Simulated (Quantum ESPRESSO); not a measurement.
ZrO₂, space group P4₂/nmc (No. 137):

```
CELL_PARAMETERS angstrom
      3.60017     0.00000     0.00000
      0.00000     3.60017     0.00000
      0.00000     0.00000     5.22516
ATOMIC_POSITIONS crystal
  Zr 0.00000 0.00000 0.00000
  Zr 0.50000 0.50000 0.50000
  O  0.00000 0.50000 0.30177
  O  0.00000 0.50000 0.80177
  O  0.50000 0.00000 0.19823
  O  0.50000 0.00000 0.69823
```
Geometry: a computed entry of the Materials Project; it was not checked against measured cells. It is ZrO2 in P4₂/nmc. Stability against distortions was not tested. The run has no spin polarisation.

| site | Wyckoff letter | site symmetry |
|---|---|---|
| Zr | a | -4m2 |
| O | d | 2mm |

Cores are frozen. Against all-electron runs on small test molecules, this scheme's |Vzz| missed by −2 to +6 % on O. Zr had no test against all-electron runs.

Q: Where does symmetry force the field gradient to vanish or to be axial, and what does the PAW reconstruction of the field gradient on a scalar-relativistic PBE ground state (a modified build of Quantum ESPRESSO, JTH datasets) give?

A: 
| site | by symmetry | Vzz (a.u.) | η_Q |
|---|---|---|---|
| Zr | axial, η = 0 (an axis of order 3 or more) | 0.567 | 0.00 |
| O | η is free | 0.092 | 0.24 |
